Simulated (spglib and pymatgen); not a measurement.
## Ba2ScReO6: one structure

The cell below is in an arbitrary setting: basis, origin, orientation and order of atoms are not standard.

```yaml
crystal:
  lattice:
    - [0.00000, 4.10280, -4.10280]
    - [0.00000, 4.10280, 4.10280]
    - [4.10280, 4.10280, 8.20559]
  atoms:
    - { symbol: Ba, position: [0.27038, 0.87776, 0.34099] }
    - { symbol: Ba, position: [0.77038, 0.37776, 0.34099] }
    - { symbol: O, position: [0.77849, 0.88587, 0.84099] }
    - { symbol: O, position: [0.77849, 0.85343, 0.35721] }
    - { symbol: O, position: [0.26227, 0.40209, 0.32477] }
    - { symbol: O, position: [0.26227, 0.36965, 0.84099] }
    - { symbol: O, position: [0.77849, 0.36965, 0.84099] }
    - { symbol: O, position: [0.26227, 0.88587, 0.84099] }
    - { symbol: Re, position: [0.02038, 0.12776, 0.84099] }
    - { symbol: Sc, position: [0.52038, 0.62776, 0.84099] }
```

What is the symmetry of this crystal? Give space group, standard cell and sites.

Cubic, point group m-3m, Pearson symbol cF40; the primitive cell holds 10 atoms. Sites, in one of the equivalent choices of origin:

Space group Fm-3m (No. 225); a = b = c = 8.206 Å, α = β = γ = 90.00°

```json
[
 {"atom": "Ba", "site": "8c", "symmetry": "-43m", "x": "0.2500", "y": "0.2500", "z": "0.2500"},
 {"atom": "Sc", "site": "4b", "symmetry": "m-3m", "x": "0.5000", "y": "0.5000", "z": "0.5000"},
 {"atom": "Re", "site": "4a", "symmetry": "m-3m", "x": "0.0000", "y": "0.0000", "z": "0.0000"},
 {"atom": "O", "site": "24e", "symmetry": "4m.m", "x": "0.0000", "y": "0.0000", "z": "0.2419"}
]
```

Coordinates from mp-1206861 of the Materials Project (computed, not measured). (spglib and pymatgen; tolerance 0.01 Å.)
